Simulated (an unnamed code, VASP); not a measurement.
# Al2SbAsSe2 in two plane-wave programs, part 2 of 2

Aim: how closely do two programs agree when they are given the same cell, functional and k mesh? Of the first pair: The structure shown is the start of the unnamed-code relaxation below; VASP solves that cell, so the two are compared at the walk's first step.

VASP 6.6.1 and the unnamed code.

So far: The structure; the unnamed code: relaxation, PBE with D3(BJ); VASP: single point, PBE with D3(BJ), start cell, pair 1.

## (4) Side by side

Known differences besides the potentials themselves: the unnamed code cuts the interaction across the vacuum, VASP repeats the sheet with a dipole correction (LDIPOL); the data sets hold 68 valence electrons in the unnamed code (on its PAW soft_1 files) and 28 in VASP; the cutoff is 420 eV in the unnamed code and 400 eV in VASP. Total energies have different zeros and are not compared.

Forces (eV/Å; atoms numbered as in POSCAR):

```
atom       unnamed x, y, z          VASP x, y, z
 Al1   0.000, 0.000, 0.080   0.000, 0.000, 0.075
 Al2  0.000, 0.000, -0.091  0.000, 0.000, -0.086
 Se3  0.000, 0.000, -0.224  0.000, 0.000, -0.216
 Se4   0.000, 0.000, 0.206   0.000, 0.000, 0.200
 As5  0.000, 0.000, -0.061   0.000, 0.000, 0.022
 Sb6   0.000, 0.000, 0.090   0.000, 0.000, 0.005
```

The forces differ by 28 meV/Å r.m.s., which is 37.5 % of the r.m.s. force of 0.075 eV/Å (both taken over all components). Where the cell holds vacuum, a pressure given here is an average over it and none of the material.

## (5) the unnamed code: relaxation, PBE with D3(BJ)

This run makes the geometry at which the two programs are then compared.

The structure compared here is the end of the unnamed-code relaxation.

This is the run of step 2 again, met here at its other cell.

## (6) VASP: single point, PBE with D3(BJ), relaxed cell, pair 2

The same cell, functional, mesh and smearing now go to VASP, with its own data sets.

Contents of INCAR:

```
SYSTEM = Al2SbAsSe2
PREC = Accurate
ENCUT = 400
EDIFF = 1E-06
NELM = 120
ISMEAR = -1
SIGMA = 0.02
LREAL = .FALSE.
ALGO = Normal
GGA = PE
IVDW = 12
NBANDS = 20
LORBIT = 11
LWAVE = .FALSE.
LCHARG = .FALSE.
ISIF = 2
LDIPOL = .TRUE.
IDIPOL = 3
DIPOL = 0.5 0.5 0.495
LVHAR = .TRUE.
LASPH = .TRUE.
GGA_COMPAT = .FALSE.
EFERMI = MIDGAP
NELMDL = -8
KPAR = 2
```

Contents of POSCAR:

```
Al2SbAsSe2
1.0
    3.7759113741      0.0000000000      0.0000000000
   -1.8879556870      3.2700351724      0.0000000000
    0.0000000000      0.0000000000     46.4000000000
Al Se As Sb
2 2 1 1
Direct
    0.3333333333      0.6666666667      0.4758183175
    0.3333333333      0.6666666667      0.4205842334
    0.6666666667      0.3333333333      0.5006673731
    0.6666666667      0.3333333333      0.3957322210
    0.3333333333      0.6666666667      0.6056402731
    0.0000000000      0.0000000000      0.5726782715
```

Contents of KPOINTS:

```
Automatic mesh
0
Gamma
6 6 1
0 0 0
```

PAW data sets: Al, Se, As and Sb (PBE family, release 64).

On the command line:

```
mpirun -np 2 vasp_std
```

Numbers of over 12 decimals in the logs are rounded to 6 here.

What it wrote:

```text
[... set-up lines as in an earlier step ...]
 entering main loop
       N       E                     dE             d eps       ncg     rms          rms(c)
DAV:   1     0.179416892787E+03    0.17942E+03   -0.71950E+03   288   0.772E+02
DAV:   2    -0.905153823980E+00   -0.18032E+03   -0.17213E+03   444   0.156E+02
DAV:   3    -0.252992201801E+02   -0.24394E+02   -0.24199E+02   324   0.659E+01
DAV:   4    -0.263606612698E+02   -0.10614E+01   -0.10594E+01   396   0.167E+01
[...]
DAV:  25    -0.259791570654E+02   -0.36930E-05   -0.84801E-08   244   0.931E-04    0.241E-04
DAV:  26    -0.259791590130E+02   -0.19476E-05   -0.32941E-08   204   0.547E-04    0.179E-04
DAV:  27    -0.259791598400E+02   -0.82708E-06   -0.77657E-09   188   0.335E-04
   1 F= -.27563936E+02 E0= -.27563936E+02  d E =-.789988E-09
```

Parts of OUTCAR (step 6):

```text
 Edisp (eV)   -1.58478

  Total       0.06067     0.06067     0.13975     0.00000     0.00000     0.00000
  in kB       0.16967     0.16967     0.39082     0.00000     0.00000     0.00000
  external pressure =        0.24 kB  Pullay stress =        0.00 kB

 POSITION                                       TOTAL-FORCE (eV/Angst)
 -----------------------------------------------------------------------------------
     -0.00000      2.18002     22.07797        -0.000000      0.000000     -0.007344
     -0.00000      2.18002     19.51511        -0.000000      0.000000      0.007416
      1.88796      1.09001     23.23097        -0.000000      0.000000      0.007923
      1.88796      1.09001     18.36198        -0.000000     -0.000000     -0.007904
     -0.00000      2.18002     28.10171         0.000000     -0.000000      0.094777
      0.00000      0.00000     26.57227        -0.000000      0.000000     -0.094868
 -----------------------------------------------------------------------------------
    total drift:                                0.000000     -0.000000     -0.000171

  FREE ENERGIE OF THE ION-ELECTRON SYSTEM (eV)
  ---------------------------------------------------
  free  energy   TOTEN  =       -27.5639363777 eV

  energy  without entropy=      -27.5639363769  energy(sigma->0) =      -27.56393638

[... 1 part as in an earlier step ...]

[... 2 further parts left out ...]
[key lines of the parts left out:]
E-fermi :  -1.9810
```

## (7) Differences

What differs besides the data sets and the points named for the pairs above, as far as they apply: the data sets hold 68 valence electrons in the unnamed code (on its PAW soft_1 files) and 28 in VASP. Total energies have different zeros and are not compared.

Compared:

```
              quantity  unnamed  VASP  difference
gap on the k mesh (eV)   0.716  0.749      -0.033
```

Forces (eV/Å; atoms numbered as in POSCAR):

```
atom       unnamed x, y, z          VASP x, y, z
 Al1  0.000, 0.000, -0.002  0.000, 0.000, -0.007
 Al2   0.000, 0.000, 0.002   0.000, 0.000, 0.007
 Se3   0.000, 0.000, 0.000   0.000, 0.000, 0.008
 Se4  0.000, 0.000, -0.001  0.000, 0.000, -0.008
 As5   0.000, 0.000, 0.007   0.000, 0.000, 0.095
 Sb6  0.000, 0.000, -0.006  0.000, 0.000, -0.095
```

The forces differ by 30 meV/Å r.m.s., where the r.m.s. force is 0.002 eV/Å in the unnamed code and 0.032 eV/Å in VASP: the atoms lie near their places of rest in the unnamed code, so a percentage would say little (all taken over all components). A gap on the mesh is an upper bound, since the band edges may lie between its points. Where the cell holds vacuum, a pressure given here is an average over it and none of the material.

## (8) Results

```yaml
r_m_s_force_difference_single_point_pbe_with_d3_bj_start_cell_pair_1: 28 meV/Å
r_m_s_force_difference_single_point_pbe_with_d3_bj_relaxed_cell_pair_2: 30 meV/Å
```

**Reading.** The r.m.s. force difference is 30 meV/Å (single point, PBE with D3(BJ), relaxed cell, pair 2), beyond the 12 meV/Å picked in this series as the mark of a large difference. The data sets hold unlike numbers of valence electrons (68 in the unnamed code and 28 in VASP), so part of the differences may come from the potentials. What causes the difference of the single point, PBE with D3(BJ), start cell, pair 1 pair stays open here. What causes the difference of the single point, PBE with D3(BJ), relaxed cell, pair 2 pair stays open here. Such differences can come from data sets, numerical settings and the points named under the comparisons, not from the functional's error against experiment.

[Lines on the potential files, build, host, timing and source positions are cut from VASP's logs without a mark.]

[Logs are printed without paths, hosts, clocks, repeated set-up lines and the standing remarks that a program may print on its own settings, such as how far it seeks lower states.]

[Hosts, paths, dates, database ids (printed as entryN), source tags and the programs' standing remarks are cut or masked in the printed files.]

[VASP runs that did not converge can be left out without a line of their own.]
